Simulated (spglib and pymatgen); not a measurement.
An unreduced description of a crystal follows.

```
CELL_PARAMETERS angstrom
    -11.35138     4.15976     9.09880
      0.00000     4.15976     0.00000
      0.00000     4.15976    -9.09880
ATOMIC_POSITIONS crystal
  Ge 0.57447 0.18110 0.07489
  Ge 0.99519 0.13570 0.69957
  Ge 0.69313 0.20688 0.43045
  Ge 0.49519 0.80672 0.52855
  Ge 0.77241 0.58126 0.97679
  Ge 0.07447 0.44420 0.31179
  Ge 0.27241 0.25228 0.80577
  Ge 0.19313 0.94378 0.19355
  Rh 0.28929 0.13751 0.40366
  Rh 0.19533 0.64949 0.48564
  Rh 0.40242 0.59869 0.32935
  Rh 0.47831 0.75947 0.09268
  Rh 0.86518 0.78929 0.17599
  Rh 0.57227 0.89561 0.36258
  Rh 0.07227 0.73849 0.01970
  Rh 0.63486 0.32625 0.86935
  Rh 0.97831 0.25047 0.10168
  Rh 0.69533 0.49237 0.14276
  Rh 0.13274 0.33049 0.86723
  Rh 0.36518 0.67317 0.79211
  Rh 0.13486 0.05749 0.63811
  Rh 0.90242 0.71481 0.71323
  Rh 0.63274 0.06173 0.63599
  Rh 0.78929 0.62851 0.41266
  Tm 0.95964 0.94050 0.43032
  Tm 0.80796 0.24386 0.77864
  Tm 0.45964 0.14412 0.72670
  Tm 0.30796 0.44748 0.07502
```

Determine the space group and list the independent atoms.

Orthorhombic, point group mmm, Pearson symbol oP28; the primitive cell holds 28 atoms. Sites, in one of the equivalent choices of origin:

Space group Pnma (No. 62); a = 11.3514 Å, b = 4.1598 Å, c = 9.0988 Å, α = 90.00°, β = 90.00°, γ = 90.00°

| atom | site | symmetry | x | y | z |
|---|---|---|---|---|---|
| Tm | 4c | .m. | 0.3258 | 0.2500 | 0.3518 |
| Ge | 4c | .m. | 0.1386 | 0.2500 | 0.0855 |
| Ge | 4c | .m. | 0.0593 | 0.2500 | 0.6185 |
| Rh | 4c | .m. | 0.0011 | 0.7500 | 0.1156 |
| Rh | 4c | .m. | 0.2314 | 0.7500 | 0.1919 |
| Rh | 4c | .m. | 0.0615 | 0.2500 | 0.3286 |
| Rh | 4c | .m. | 0.3445 | 0.2500 | 0.0045 |

Coordinates from mp-1192459 of the Materials Project (computed, not measured). Analysis: spglib and pymatgen, 0.01 Å.
